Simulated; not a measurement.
# Si1-xGex: energy of mixing

What does it cost to mix the two end members?

Calculated with an electronic-structure code, PBEsol, PAW files of the set soft_1, cutoff 600 eV, Fermi–Dirac smearing 0.02 eV, k-mesh 4×4×4, no spin polarisation, no spin-orbit coupling.

Each composition is one ordered cell of the diamond structure with 16 sites to fill (x is the share of Ge on the Si sites), chosen so that its near-neighbour pairs are as close to random as the cell allows, with cell and atoms relaxed. The cell at x = 0.125: a = 7.7201 Å, b = 7.7201 Å, c = 7.7213 Å, α = 60.00°, β = 60.00°, γ = 60.00°.

| x | formula | space group | mixing energy for each mixed site (meV) |
| --- | --- | --- | --- |
| 0 | Si | Fd-3m | 0.0 |
| 0.125 | Si7Ge | Amm2 | 5.0 |
| 0.25 | Si3Ge | Cm | 9.0 |
| 0.5 | SiGe | Ama2 | 12.7 |
| 0.625 | Si3Ge5 | Cm | 12.3 |
| 0.75 | SiGe3 | Cm | 10.4 |
| 0.875 | SiGe7 | Amm2 | 6.2 |
| 1 | Ge | Fd-3m | 0.0 |

**Question.** Fit the trend and give the value at x = 0.375, a row left out above.

The law is y = (1 − x) y0 + x y1 − b x(1 − x). With w = x(1 − x) and δ the distance of each inner row from the straight line, b = −Σδw/Σw².

| x | w | δ |
| --- | --- | --- |
| 0.125 | 0.1094 | 5.0 |
| 0.25 | 0.1875 | 9.0 |
| 0.5 | 0.2500 | 12.7 |
| 0.625 | 0.2344 | 12.3 |
| 0.75 | 0.1875 | 10.4 |
| 0.875 | 0.1094 | 6.2 |

Σδw = 10.92 and Σw² = 0.2117, so b = −52 meV. At x = 0.375 the law gives 12.1 meV. The run itself gives 11.5 meV, so the estimate misses by 0.6 meV; the fitted rows themselves lie up to 0.7 meV off the law.

The interaction parameter of a regular solution is Ω = −b = 52 meV for each mixed site. It is positive, and Ω/2k_B = 299 K is the top of the miscibility gap in that model, a rough figure that leaves out vibrations, ordering and substrate strain.

One small ordered cell stands for each composition, so a random alloy may differ.

Wall times in the study that this comes from, which may hold more runs than are used here (PBEsol, 16 atoms, k-mesh 4×4×4, cutoff 600 eV), on shared hosts:

| run | formula | hardware | wall time |
| --- | --- | --- | --- |
| cell relaxation and bands | Si | 4 threads of Arm Neoverse V1 | 26 s |
| cell relaxation and bands | Si7Ge | 4 threads of Arm Neoverse N1 | 2.3 min |
| cell relaxation and bands | Si3Ge | 4 threads of Intel Xeon at 2.80GHz (Skylake/Cascade Lake) | 96 s |
| cell relaxation and bands | Si5Ge3 | 4 threads of Arm Neoverse V1 | 3.7 min |
| cell relaxation and bands | SiGe | 4 threads of Arm Neoverse N1 | 4.7 min |
| cell relaxation and bands | Si3Ge5 | 4 threads of Arm Neoverse N1 | 7.5 min |
| cell relaxation and bands | SiGe3 | 4 threads of Arm Neoverse V1 | 4.8 min |
| cell relaxation and bands | SiGe7 | 4 threads of Intel Xeon Platinum 8375C at 2.90GHz (Ice Lake) | 2.1 min |
| cell relaxation | Ge | 4 threads of Arm Neoverse N1 | 75 s |
